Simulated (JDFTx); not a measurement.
System: YHg2(0001) (P6/mmm bulk; lattice of mp-30725, not re-optimised at this level), 1x1 cell of 8 atoms in 5 planes (Hg outermost, slab composition Y2Hg6), area 20.64 Å² a face, 6.7 Å between the outermost planes in a cell 23.0 Å high; k mesh 6×6×1, Fermi width 0.01 Ha, no spin polarisation. Whether this polymorph is the ambient one wasn't checked.

Profiles through the double layer of this slab, charged, in CANDLE, water, 0.5 M KCl; PBE, GBRV ultrasoft potentials, plane waves to 20/100 Ha, a modified build of JDFTx. z is the height above the outermost atoms, φ the plane-averaged electrostatic potential energy of an electron (zero in the bulk liquid), ρ_b the bound charge of solvent and ions, s the cavity shape function (0 in the solid, 1 in the liquid).

```
z (Å)  n (e/Å³)     s  φ (eV)  ρ_b (10⁻³ e/Å³)
-----  --------  ----  ------  ---------------
0.86     0.2099  0.00  -2.332            -0.07
1.33     0.0493  0.00  -1.350            -1.19
1.80     0.0117  0.01  -0.388            -6.59
2.27     0.0028  0.11  -0.093            -3.23
2.74     0.0007  0.37  -0.059             0.16
3.21     0.0002  0.67  -0.048             0.08
3.68     0.0000  0.92  -0.042             0.01
4.15     0.0000  1.00  -0.038             0.00
4.62     0.0000  1.00  -0.034            -0.01
5.09     0.0000  1.00  -0.030            -0.01
5.56     0.0000  1.00  -0.027            -0.01
6.03     0.0000  1.00  -0.024            -0.01
6.50     0.0000  1.00  -0.022            -0.01
6.97     0.0000  1.00  -0.020            -0.01
7.44     0.0000  1.00  -0.018            -0.01
7.91     0.0000  1.00  -0.016             0.00
```

Task: Is the electrode positively or negatively charged, and roughly by how much?

Result: Positively: σ = 8.2 μC/cm² per face. The liquid's bound charge is of the opposite sign overall, and far from the surface φ decays with the screening length (4.3 Å).
